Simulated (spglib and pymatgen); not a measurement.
```cif
data_Al2Cu2Ge2Se8
_chemical_formula_sum 'Al2 Cu2 Ge2 Se8'
_space_group_name_H-M_alt 'I-4'
_space_group_IT_number 82
_space_group_name_Hall 'I -4'
_cell_length_a 5.58486
_cell_length_b 5.58486
_cell_length_c 10.76390
_cell_angle_alpha 90.000
_cell_angle_beta 90.000
_cell_angle_gamma 90.000
loop_
_atom_site_label
_atom_site_type_symbol
_atom_site_symmetry_multiplicity
_atom_site_Wyckoff_symbol
_atom_site_fract_x
_atom_site_fract_y
_atom_site_fract_z
_atom_site_occupancy
Al1 Al 2 c 0.00000 0.50000 0.25000 1
Cu1 Cu 2 a 0.00000 0.00000 0.00000 1
Ge1 Ge 2 b 0.00000 0.00000 0.50000 1
Se1 Se 8 g 0.26125 0.23775 0.36789 1
```

### Question
State what symmetry allows for the dielectric, piezoelectric and elastic tensors.

### Answer
| Quantity | Value |
|---|---|
| Point group | -4 |
| Centre of inversion | no |
| Chiral (Sohncke) group | no |
| Spontaneous polarisation | forbidden |
| Dielectric tensor | 2 independent; non-zero ε11, ε22, ε33 |
| Piezoelectric tensor | 4 independent; non-zero d14, d15, d24, d25, d31, d32, d36 |
| Elastic tensor | 7 independent; non-zero C11, C12, C13, C16, C22, C23, C26, C33, C44, C55, C66 |

(Cartesian frame: a along x, b in the xy plane; Voigt indices.)

Structure: Materials Project mp-1228980, relaxed with DFT. Analysis: spglib and pymatgen, 0.01 Å.
